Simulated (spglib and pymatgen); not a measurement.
**Ce3S4: one structure**

```
Ce3S4
1.0
   -4.26854     4.26854     4.26854
    4.26854    -4.26854     4.26854
    4.26854     4.26854    -4.26854
Ce S
6 8
Direct
  0.87500   0.25000   0.12500
  0.75000   0.37500   0.62500
  0.62500   0.75000   0.37500
  0.25000   0.12500   0.87500
  0.12500   0.87500   0.25000
  0.37500   0.62500   0.75000
  0.50000   0.00000   0.65106
  0.00000   0.15106   0.50000
  0.84894   0.84894   0.84894
  0.15106   0.50000   0.00000
  0.00000   0.65106   0.50000
  0.50000   0.00000   0.15106
  0.65106   0.50000   0.00000
  0.34894   0.34894   0.34894
```

Give the reciprocal lattice vectors (with 2π) and the volume of the Brillouin zone.

rows in 1/Å:
```
0.0000  0.7360  0.7360
0.7360  0.0000  0.7360
0.7360  0.7360  0.0000
```

Zone volume 0.7973 Å⁻³.

How many irreducible k-points remain of a Γ-centred 8×8×8 mesh, with time reversal?

29 of 512.

Structure: Materials Project mp-1382, relaxed with DFT. Analysis: spglib and pymatgen, 0.01 Å.
